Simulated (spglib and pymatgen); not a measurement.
**Y3(SiNi)2: a form to analyse**

The cell below is in an arbitrary setting: basis, origin, orientation and order of atoms are not standard.

```
CELL_PARAMETERS angstrom
      2.02901     2.05965     8.49147
      0.00000     0.00000    16.98294
      2.02901    -2.05965     8.49147
ATOMIC_POSITIONS crystal
  Ni 0.04069 0.06222 0.90177
  Ni 0.04069 0.92302 0.90177
  Si 0.54069 0.35487 0.40177
  Si 0.54069 0.63037 0.40177
  Y  0.54069 0.17331 0.40177
  Y  0.04069 0.49262 0.90177
  Y  0.54069 0.81193 0.40177
```

**Question.** Determine the space group and list the independent atoms.

**Answer.** Orthorhombic, point group mmm, Pearson symbol oI14; the primitive cell holds 7 atoms. Sites, in one of the equivalent choices of origin:

Space group Immm (No. 71); a = 4.0580 Å, b = 4.1193 Å, c = 16.9829 Å, α = β = γ = 90.00°

```
atom  site  symmetry       x       y       z
----  ----  --------  ------  ------  ------
Y       4j       mm2  0.5000  0.0000  0.1807
Y       2a       mmm  0.0000  0.0000  0.0000
Si      4j       mm2  0.0000  0.5000  0.1378
Ni      4i       mm2  0.0000  0.0000  0.4304
```

Structure: Materials Project mp-1207763, relaxed with DFT. By spglib and pymatgen, symprec 0.01 Å.
